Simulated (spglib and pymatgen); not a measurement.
Simulated powder pattern, Fe Kα, λ = 1.93735 Å (kinematic, ideal powder, no thermal factors, no anomalous dispersion; the 14 strongest lines at most, above 1 %, up to 2θ = 90°):

| 2θ (°) | I/Imax (%) |
|---|---|
| 20.02 | 15 |
| 42.46 | 40 |
| 43.33 | 36 |
| 43.95 | 55 |
| 44.21 | 21 |
| 45.13 | 48 |
| 48.57 | 66 |
| 49.83 | 21 |
| 50.86 | 100 |
| 52.03 | 30 |
| 55.56 | 21 |
| 63.54 | 18 |
| 73.92 | 15 |
| 76.31 | 19 |

Question: Which structure gives this pattern?
A. Y(BRh)4, P4₂/nmc, origin choice 1 (No. 137), a = b = 5.3471 Å, c = 7.4709 Å, α = β = γ = 90.00°
B. Y3(GeRh)2, Pbcm (No. 57), a = 5.5734 Å, b = 7.7965 Å, c = 13.2515 Å, α = β = γ = 90.00°
C. Y2P7Rh12, P-3 (No. 147), a = b = 9.5197 Å, c = 3.8614 Å, α = β = 90.00°, γ = 120.00°
D. Y2Ge5Rh3, C2/c (No. 15), a = 11.5736 Å, b = 12.0842 Å, c = 5.9535 Å, α = γ = 90.00°, β = 119.02°

Answer: B, Y3(GeRh)2, Pbcm (No. 57), a = 5.5734 Å, b = 7.7965 Å, c = 13.2515 Å, α = β = γ = 90.00°

Other candidates: Y2Ge5Rh3, DFT-relaxed, Materials Project mp-1106022; Y2P7Rh12, DFT-relaxed, Materials Project mp-1216134; Y(BRh)4, DFT-relaxed, Materials Project mp-5984.

The structure is the DFT-relaxed one (GGA, GGA+U or r2SCAN) of Materials Project entry mp-1207848. Worked out with spglib and pymatgen to 0.01 Å.
